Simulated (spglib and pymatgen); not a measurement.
The cell below is in an arbitrary setting: basis, origin, orientation and order of atoms are not standard.

```xyz
5
Lattice="4.7517 4.7517 0.0000 4.7517 0.0000 0.0000 -4.7517 4.7517 -4.7517" Properties=species:S:1:pos:R:3 pbc="T T T"
C      6.1143     4.9281    -0.3135
Lu     6.1143     2.5522    -0.3135
Lu     8.4901     4.9281    -0.3135
Lu     1.3626     4.9281    -2.6894
Pb     3.7384     7.3039    -2.6894
```

What is the symmetry of this crystal? Give space group, standard cell and sites.

Cubic, point group m-3m, Pearson symbol cP5, anti-perovskite structure; the primitive cell holds 5 atoms. Sites, in one of the equivalent choices of origin:

Space group Pm-3m (No. 221); a = b = c = 4.7517 Å, α = β = γ = 90.00°

| atom | site | symmetry | x | y | z |
|---|---|---|---|---|---|
| Lu | 3d | 4/mm.m | 0.0000 | 0.0000 | 0.5000 |
| Pb | 1b | m-3m | 0.5000 | 0.5000 | 0.5000 |
| C | 1a | m-3m | 0.0000 | 0.0000 | 0.0000 |

Coordinates from mp-1206877 of the Materials Project (computed, not measured). By spglib and pymatgen, symprec 0.01 Å.
